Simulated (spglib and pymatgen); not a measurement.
BaZnP$_{2}$O$_{7}$ structure problem

```
CELL_PARAMETERS angstrom
      5.38061     0.00000     0.00000
     -0.53006     7.57581     0.00000
     -0.41807    -1.72702     7.47688
ATOMIC_POSITIONS crystal
  Ba 0.80020 0.72020 0.56550
  Ba 0.19980 0.27980 0.43450
  Zn 0.79780 0.88960 0.10610
  Zn 0.20220 0.11040 0.89390
  P  0.70470 0.30560 0.10390
  P  0.29530 0.69440 0.89610
  P  0.29830 0.76760 0.28180
  P  0.70170 0.23240 0.71820
  O  0.78870 0.46640 0.25230
  O  0.21130 0.53360 0.74770
  O  0.57000 0.76840 0.89410
  O  0.43000 0.23160 0.10590
  O  0.29550 0.65000 0.41840
  O  0.70450 0.35000 0.58160
  O  0.73150 0.36760 0.91580
  O  0.26850 0.63240 0.08420
  O  0.45280 0.11540 0.70320
  O  0.54720 0.88460 0.29680
  O  0.92780 0.11540 0.70400
  O  0.07220 0.88460 0.29600
  O  0.11520 0.84890 0.90260
  O  0.88480 0.15110 0.09740
```

### Question
Compute the reciprocal basis b1, b2, b3 (a_i·b_j = 2π δ_ij).

### Answer
rows in 1/Å:
```
1.1677  0.0817  0.0842
0.0000  0.8294  0.1916
0.0000  0.0000  0.8403
```

Zone volume 0.8139 Å⁻³.

### Question
Reduce the Γ-centred 8×6×6 Monkhorst–Pack mesh by symmetry and time reversal: how many points are left?

### Answer
148 of 288.

Coordinates from mp-14345 of the Materials Project (computed, not measured). Analysis: spglib and pymatgen, 0.01 Å.
